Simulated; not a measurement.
DFT, r2SCAN, plane waves, the program's default PAW files: Bi, long cell, atoms displaced (from the phase in space group 11, mp-567597) (Bi16), 16 atoms. Basis and mesh were picked for this test and aren't claimed converged.

- cell: 4.66, 4.53, 26.08 Å; 90, 93, 90°
- distance to the nearest atom: 3.15 to 3.23 Å
- task: single point
- k mesh: 4×4×1
- hamiltonian.xc: r2scan
- kind of files: paw
- scf.occupations.method: gaussian
- scf.occupations.width: 0.1 eV
- scf.initial_density.chi_scale: 0.1
- output.forces: true
- binding of workers (--pin): off
- k-point pools (--kpoint-pools): 1
- memory maximum (--max-ram): 8GiB
- accuracy: medium (default)
- basis.precision: auto (default)
- basis.xc_grid: 4 (default)
- scf.eigensolver.kind: auto (default)
- scf.convergence.dr2_threshold: 5.49238e-07 (default)
- scf.lower_state_search: light (default)
- k-points after symmetry: 10
- bands at the start: 136
- electrons: 240
- plane waves at Γ: 13965
- cutoff (eV): 500
- FFT grid: 36×36×192
- symmetry operations: 1

Settings of this run: scf.mixing.algorithm = anderson, scf.mixing.preconditioner = auto, scf.mixing.ndim = 1, scf.algorithm = auto; 4 threads.

```tsv
iteration	dr2 (eV)	Hψ
1	3.60e-1	6290
2	1.84e-1	1744
3	9.09e-2	1360
4	4.53e-2	1360
5	2.29e-2	1360
6	1.17e-2	1360
7	6.07e-3	1360
8	3.21e-3	1360
9	1.72e-3	1360
10	9.44e-4	1360
11	5.25e-4	1360
12	2.97e-4	1384
13	1.71e-4	1351
14	9.93e-5	1351
15	5.86e-5	1351
16	3.49e-5	1351
17	2.10e-5	1351
18	1.28e-5	1351
19	7.85e-6	1351
20	4.86e-6	1351
21	3.03e-6	1351
22	1.90e-6	1351
23	1.20e-6	1351
24	7.67e-7	1351
25	4.91e-7	2998
```

It converged after 25 SCF iterations (all cycles of the run, searches included).

Problem. The cycle is slow. Which setting should be changed?

Solution. Several could match; the one computed here: scf.mixing.ndim = not set (9 SCF iterations (all cycles of the run, searches included)) or scf.mixing.ndim = 4 (9 SCF iterations (all cycles of the run, searches included)) or scf.mixing.ndim = 16 (9 SCF iterations (all cycles of the run, searches included)), all else kept. With more settings changed, the fewest of all runs of this system: scf.mixing.algorithm = auto (default), scf.mixing.preconditioner = kerker_dos, scf.mixing.ndim = not set (7). The first change moves the result by: energy under 0.001 meV/atom, forces (largest component) 0.075 meV/Å. Counts are of single runs.

Keys are those of the program.
